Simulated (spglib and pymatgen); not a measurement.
**EuGa4: a form to analyse**

An unreduced description of a crystal follows.

```yaml
crystal:
  lattice:
    - [-2.18861, -2.18861, 5.27378]
    - [2.18861, -6.56583, 5.27378]
    - [-4.37722, 0.00000, 10.54757]
  atoms:
    - { symbol: Eu, position: [0.21811, 0.72715, 0.13741] }
    - { symbol: Ga, position: [0.96811, 0.47715, 0.13741] }
    - { symbol: Ga, position: [0.36696, 0.34420, 0.37151] }
    - { symbol: Ga, position: [0.06926, 0.11010, 0.90331] }
    - { symbol: Ga, position: [0.46811, 0.97715, 0.13741] }
```

Q: What is the symmetry of this crystal? Give space group, standard cell and sites.

A: Tetragonal, point group 4/mmm, Pearson symbol tI10; the primitive cell holds 5 atoms. Sites, in one of the equivalent choices of origin:

Space group I4/mmm (No. 139); a = b = 4.377 Å, c = 10.548 Å, α = β = γ = 90.00°

```tsv
atom	site	symmetry	x	y	z
Eu	2a	4/mmm	0.0000	0.0000	0.0000
Ga	4e	4mm	0.0000	0.0000	0.3830
Ga	4d	-4m2	0.0000	0.5000	0.2500
```

The structure is the DFT-relaxed one (GGA, GGA+U or r2SCAN) of Materials Project entry mp-21884. Analysis: spglib and pymatgen, 0.01 Å.
